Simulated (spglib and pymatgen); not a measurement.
Simulated powder pattern, Cu Kα, λ = 1.54184 Å (kinematic, ideal powder, no thermal factors, no anomalous dispersion; the 14 strongest lines at most, above 1 %, up to 2θ = 90°):

```csv
2θ (°),I/Imax (%)
12.57,5.3
24.19,5.1
25.28,22
29.27,100
41.88,76
49.55,11
51.91,20
51.92,6.7
60.72,13
66.84,4.8
68.81,18
68.81,17
76.48,20
76.49,6.4
```

**Question.** To which candidate does the pattern belong?
(A) SnPb4Se5, R-3m, hexagonal axes (No. 166), a = b = 4.3927 Å, c = 52.9018 Å, α = β = 90.00°, γ = 120.00°
(B) SnPbSe2, R-3m, hexagonal axes (No. 166), a = b = 4.3146 Å, c = 21.1342 Å, α = β = 90.00°, γ = 120.00°
(C) La2(SnPb)3, Pmmm (No. 47), a = 4.8766 Å, b = 4.8867 Å, c = 9.7477 Å, α = β = γ = 90.00°
(D) SnPbS2, R-3m, hexagonal axes (No. 166), a = b = 4.1929 Å, c = 20.5600 Å, α = β = 90.00°, γ = 120.00°

**Answer.** B, SnPbSe2, R-3m, hexagonal axes (No. 166), a = b = 4.3146 Å, c = 21.1342 Å, α = β = 90.00°, γ = 120.00°

Other candidates: La2(SnPb)3, DFT-relaxed, Materials Project mp-1223431; SnPb4Se5, DFT-relaxed, Materials Project mp-1218958; SnPbS2, DFT-relaxed, Materials Project mp-1218952.

Structure: Materials Project mp-1218938, relaxed with DFT. Worked out with spglib and pymatgen to 0.01 Å.
